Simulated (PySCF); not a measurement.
Gas-phase reaction: 3 BO = B2O3 + B

Computed with PySCF (xtb for GFN2) and rigid-rotor harmonic-oscillator thermochemistry at 1 bar. 'Table' is the NASA 1993 thermochemical table (part measured, part estimated). After a fit of one offset per element over all species, the range-separated, M06-2X, PBE0/def2-QZVP and CCSD(T)/def2-TZVPP enthalpies, where run, lie to one side of the table for BO (+18 kJ/mol): a fault of the table's entry, another state or a shared error of the levels is possible; this was not checked at source. † marks an energy on the PBE0/def2-TZVP geometry and frequencies; other levels use their own. CCSD(T) freezes the core. 6-31G* has spherical d functions here. Open shells (unrestricted): BO (multiplicity 2), B (multiplicity 2); the rest are closed-shell singlets. GFN2 has no spin-polarisation term. Spin-orbit splitting is ignored; it lowers the true energy and changes the entropy of B. B3LYP is the form with VWN-RPA correlation. CCSD(T) isn't extrapolated to the basis-set limit. The table's entry may be an old estimate for BO, B2O3 (not checked at source). Warning, point group unlike the PBE0 one: B2O3 (GFN2-xTB).

```json
[
 {"level": "table", "ΔH°(298 K), kJ": "-276.0"},
 {"level": "B3LYP/def2-TZVP†", "ΔH°(298 K), kJ": "(withheld)"},
 {"level": "BLYP/def2-TZVP†", "ΔH°(298 K), kJ": "(withheld)"},
 {"level": "CCSD(T)/def2-SVP†", "ΔH°(298 K), kJ": "-276.4"},
 {"level": "GFN2-xTB", "ΔH°(298 K), kJ": "-137.3"},
 {"level": "HF/6-31G*", "ΔH°(298 K), kJ": "(withheld)"},
 {"level": "PBE0/def2-QZVP†", "ΔH°(298 K), kJ": "-286.4"},
 {"level": "LDA/def2-TZVP†", "ΔH°(298 K), kJ": "(withheld)"},
 {"level": "ωB97X-V/def2-TZVP†", "ΔH°(298 K), kJ": "-329.7"}
]
```

Problem. Complete the blanks.

Solution. 
- B3LYP/def2-TZVP†, ΔH°(298 K), kJ: -295.2
- BLYP/def2-TZVP†, ΔH°(298 K), kJ: -269.1
- HF/6-31G*, ΔH°(298 K), kJ: -246.2
- LDA/def2-TZVP†, ΔH°(298 K), kJ: -323.7
